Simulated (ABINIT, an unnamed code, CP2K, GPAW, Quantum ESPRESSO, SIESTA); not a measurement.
## NaLi₃ (P1, 8 atoms in the cell) computed with different codes at matched settings

Self-consistent single point.

```
NaLi3
1.0
    6.54517     0.00000     0.00000
   -3.27258     5.66828     0.00000
    0.00000     0.00000     5.39397
Na Li
2 6
Direct
  0.33578   0.67595   0.74245
  0.67704   0.33411   0.24923
  0.15619   0.32301   0.24437
  0.84529   0.67975   0.76106
  0.83550   0.15537   0.74806
  0.15720   0.83767   0.24925
  0.68211   0.84029   0.24554
  0.31090   0.15386   0.76003
```

Shared settings, as the unnamed code writes them: kpoints.mp_grid.grid = 4 4 5; scf.occupations.method = fermi_dirac; scf.occupations.width = 0.1 eV. Potentials and cutoffs stand in the table.

```
code                                                                                                                                 model  pressure (GPa)  largest force (eV/Å)        cutoff
----------------  ------------------------------------------------------------------------------------------------------------------------  --------------  --------------------  ------------
unnamed                                                                                                LDA (PW92), PAW files made with PBE           -1.04                 0.121        420 eV
ABINIT                                                     LDA (PW92), norm-conserving pseudopotentials (PseudoDojo nc-sr-04 LDA standard)           -1.04                 0.121       1197 eV
GPAW                                                                         LDA (Perdew-Wang 92), GPAW PAW datasets LDA (gpaw-data 1.0.1)           -0.99                 0.122        850 eV
Quantum ESPRESSO                                                                       LDA (PZ), GBRV 1.5 ultrasoft (LDA) pseudopotentials           -1.05                 0.121         40 Ry
CP2K                                                   LDA (Pade form), GPW, DZVP-MOLOPT-PBE-GTH basis, GTH-PBE potentials (POTENTIAL_UZH)           -0.82                     –  grid 1000 Ry
SIESTA            LDA PW92, numerical atomic orbitals DZP, PseudoDojo LDA standard norm-conserving potentials (rewritten from UPF to PSML)           -1.05                 0.130   grid 300 Ry
```

Size of the force on each atom (eV/Å): Sizes of forces hide their directions.

```tsv
code	Na1	Na2	Li3	Li4	Li5	Li6	Li7	Li8
unnamed code	0.089	0.121	0.077	0.078	0.052	0.066	0.028	0.077
ABINIT	0.089	0.121	0.077	0.078	0.052	0.066	0.028	0.077
GPAW	0.089	0.122	0.077	0.079	0.052	0.066	0.027	0.078
Quantum ESPRESSO	0.089	0.121	0.077	0.078	0.052	0.066	0.028	0.077
SIESTA	0.097	0.130	0.082	0.086	0.052	0.068	0.026	0.086
```

A dash marks a value that a program does not give, or that is left out as unsure.

The spread over the programs that give each value: pressure within 0.23 GPa; largest force within 0.009 eV/Å.

CP2K and SIESTA use small atom-centred bases, whose incompleteness enters pressures, forces and empty levels differently from a plane-wave cutoff. The unnamed code's pressure is given at a fixed set of plane waves, as the other plane-wave codes print theirs. The same LDA comes in different parametrisations, which differ slightly.

The starting cell comes from a database of computed structures (which also holds hypothetical and non-ambient phases and stackings), without a prior relaxation at this level. Its atoms were displaced at random from the sites of space group no. 194.

Keys are those of the unnamed code.
